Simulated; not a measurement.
**Input and output of a self-consistent single point for BiAs (P1, 4 atoms in the cell) (unnamed code)**

Level of theory: PBE (plane waves, PAW; the unnamed code).

This input was run:

Input for the unnamed code:
```yaml
crystal:
  lattice:
    - [4.781514, 0.000000, 0.000000]
    - [0.000000, 4.781514, 0.000000]
    - [0.000000, 0.000000, 6.025105]
  atoms:
    - { symbol: As, position_ang: [2.352022, 0.063924, 1.473958] }
    - { symbol: As, position_ang: [0.045080, 2.362240, 4.610459] }
    - { symbol: Bi, position_ang: [0.035445, -0.029684, -0.027233] }
    - { symbol: Bi, position_ang: [2.348967, 2.385034, -0.032078] }
kpoints:
  mp_grid:
    grid: [6, 6, 5]
hamiltonian:
  xc: pbe
  pseudopotentials:
    kind: paw
scf:
  occupations:
    method: cold
    width: 0.05
output:
  forces: true
  eigenvalues: true
  stress: true
```

Output, abridged:

```
WARN basis.ecutwfc = 420 eV, the default
WARN dft: RAYON_NUM_THREADS=1 ignored (pool sized by the plan → 1); use --threads N
Pseudopotentials: kind: paw
Pseudopotential: As, paw, valence charge 15
Pseudopotential: Bi, paw, valence charge 15
Crystal: 4 atoms, lattice volume = 137.751 Å³
Basis set: ecut = 420 eV, 2669 PW (Γ), exchange–correlation on 64×64×90 points (8 copies of the dense FFT grid, shifted against one another)
Bands: 36, of which v1, the nominal top of the filled ones, is band 30 counted from 1 (29 counted from 0)
Symmetry: 1 space group operations
Space group: P1 (ITA 1), of the structure as read, at distance tolerance 5.2e-5 Å
k-points: 92 of 180 (time reversal used)
Initial density: superposition of atomic densities (neutral atoms: chi_scale 0, normalization atom), corrected by the library's trained network
Initial wavefunctions: pseudopotential atomic-orbital guess
Eigensolver: davidson
Functional: x = pbe(κ = 0.804, μ = 0.2195149727645171), c = pbe(β = 0.06672455060314922)
SCF iter   1: F=—  HF=-34503.517871 eV  |F-HF|=—  |Δ(HF+E_count)|=         —  Δρ=2.90e-3  dr2=3.39e-2  ethr=1.77e-3  ⟨swp⟩=6.9  Hψ=14242  notcnv=0
all-band conjugate gradients solve this SCF's bands
preconditioner: auto → LDOS
SCF iter   2: F=—  HF=-34503.512764 eV  |F-HF|=—  |Δ(HF+E_count)|=   5.11e-3  S|Δr|=    0.00e0  Δρ=2.14e-3  dr2=1.24e-2  ethr=5.65e-5  ⟨swp⟩=2.0  Hψ=6877  notcnv=0  defer=119
SCF iter   3: F=—  HF=-34503.509826 eV  |F-HF|=—  |Δ(HF+E_count)|=   2.94e-3  S|Δr|=    0.00e0  Δρ=3.37e-4  dr2=4.33e-4  ethr=2.07e-5  ⟨swp⟩=3.0  Hψ=6252  notcnv=0  defer=119
SCF iter   4: F=—  HF=-34503.509833 eV  |F-HF|=—  |Δ(HF+E_count)|=   6.94e-6  S|Δr|=    0.00e0  Δρ=1.65e-4  dr2=9.77e-5  ethr=7.22e-7  ⟨swp⟩=2.0  Hψ=5026  notcnv=0  defer=119
SCF iter   5: F=—  HF=-34503.509813 eV  |F-HF|=—  |Δ(HF+E_count)|=   2.05e-5  S|Δr|=    0.00e0  Δρ=5.91e-5  dr2=1.08e-5  ethr=1.63e-7  ⟨swp⟩=2.0  Hψ=5058  notcnv=0  defer=119
SCF iter   6: F=—  HF=-34503.509811 eV  |F-HF|=—  |Δ(HF+E_count)|=   1.59e-6  S|Δr|=    0.00e0  Δρ=1.56e-5  dr2=5.32e-7  ethr=1.80e-8  ⟨swp⟩=2.0  Hψ=5043  notcnv=0  defer=119
SCF iter   7: F=-34503.509811 eV  HF=-34503.509811 eV  |F-HF|=2.09e-8  |Δ(HF+E_count)|=   3.05e-7  S|Δr|=    0.00e0  Δρ=4.71e-6  dr2=5.37e-8  ethr=1.67e-10  ⟨swp⟩=10.0  Hψ=15537  notcnv=0
SCF 1 converged in 7 iterations: F = -34503.509811 eV  dr2 = 5.37e-8
SCF converged after 7 iterations
Stability not checked (fill_not_monotonic)
Free energy (F): -34503.509811 eV
Harris-Foulkes:  -34503.509811 eV  (|F-HF|=2.09e-8)
Internal energy: -34503.509114 eV  (E = F + TS)
E sigma→0 (E₀):  -34503.509579 eV
Entropy (-TS):   -0.000697 eV (-0.174 meV/atom)
Fermi energy:    7.859127 eV
Step filling:    the computed levels leave a gap of 0.0068 eV = 0.1 smearing widths
--- Per-component energies (eV) ---
  E_band       = -840.245832
  E_kinetic    = 815.913851
  E_local      = -8476.649266  (includes V_loc(G=0)·N_el)
  E_nonlocal   = -221.389547
  E_hartree    = 3797.719734
  E_xc         = -463.898139
  E_vxc        = -450.383717  (∫ρ·V_xc dr)
  E_paw        = -24993.789867  (= ΣΔE_a)
  E_vpaw       = -103.179660  (= ΣTr[D̂ρ^β])
  E_aug_tail   = -0.000858  (compensation charges beyond the density's cutoff)
  E_ewald      = -4961.415021
  E_smearing   = -0.000697  (= −TS)
  E_closure    = 0.000000  (closes the sum)
  Σ components = -34503.509811   (vs F -34503.509811, Δ=0.00e0)
--- Forces (eV/Å), atoms counted from 1 ---
  atom   1  As     0.17340105    -0.18489425     0.96837829
  atom   2  As    -0.34446868    -0.08431748    -1.68535432
  atom   3  Bi    -0.50796489     0.12926791     0.32414406
  atom   4  Bi     0.67903214     0.13994304     0.39283175
  max |Σ_I F_I| component: 7.64e-7 eV/Å
--- Stress (GPa, compression-positive) ---
       11.280039      -0.055016       0.856690
       -0.055016      11.038029      -0.224914
        0.856690      -0.224913       3.608941
  P = ⅓ Tr σ = 8.6423 GPa (86.423 kbar)
  The stress holds the Pulay correction. Without it, at fixed plane waves, as pw.x and ABINIT print it: P = 8.6170 GPa
--- Band table (eV; the first three rows and the last of 92) ---
  k-point 0: bands = ["-28.1006", "-28.0961", "-28.0807", "-28.0760", "-28.0735", "-28.0731", "-28.0618", "-28.0360", "-28.0335", "-28.0143", "-15.7423", "-15.6942", "-15.5591", "-15.5562", "-15.5543", "-15.5147", "-15.4897", "-15.4867", "-15.4249", [...]
  k-point 1: bands = ["-28.1006", "-28.0961", "-28.0807", "-28.0760", "-28.0735", "-28.0731", "-28.0618", "-28.0360", "-28.0335", "-28.0143", "-15.7423", "-15.6942", "-15.5591", "-15.5562", "-15.5543", "-15.5147", "-15.4897", "-15.4867", "-15.4248", [...]
  k-point 2: bands = ["-28.1006", "-28.0961", "-28.0807", "-28.0761", "-28.0735", "-28.0731", "-28.0618", "-28.0360", "-28.0335", "-28.0143", "-15.7423", "-15.6942", "-15.5592", "-15.5563", "-15.5542", "-15.5148", "-15.4897", "-15.4867", "-15.4248", [...]
  k-point 91: bands = ["-28.1005", "-28.0961", "-28.0806", "-28.0762", "-28.0735", "-28.0732", "-28.0617", "-28.0363", "-28.0338", "-28.0142", "-15.6456", "-15.6412", "-15.5938", "-15.5875", "-15.5752", "-15.5655", "-15.4826", "-15.4757", [...]
```

The run converged in 7 iterations.

The starting cell was generated: these elements placed on a structure prototype, without a prior relaxation; it need not be a known phase or ordering of this composition. Its atoms were displaced at random from the sites of space group no. 129. Spin-orbit coupling is off. With a pressure of about 9 GPa the cell is away from its equilibrium volume at this level. Forces in this geometry exceed 1 eV/Å. The unnamed code's pressure includes its estimate of the finite-basis (Pulay) stress. The run gives no clean gap (levels at the Fermi energy touch, overlap or are partly filled at this smearing), which alone does not show that the compound is a metal.

Cost on one core of a shared machine: roughly 50 s.
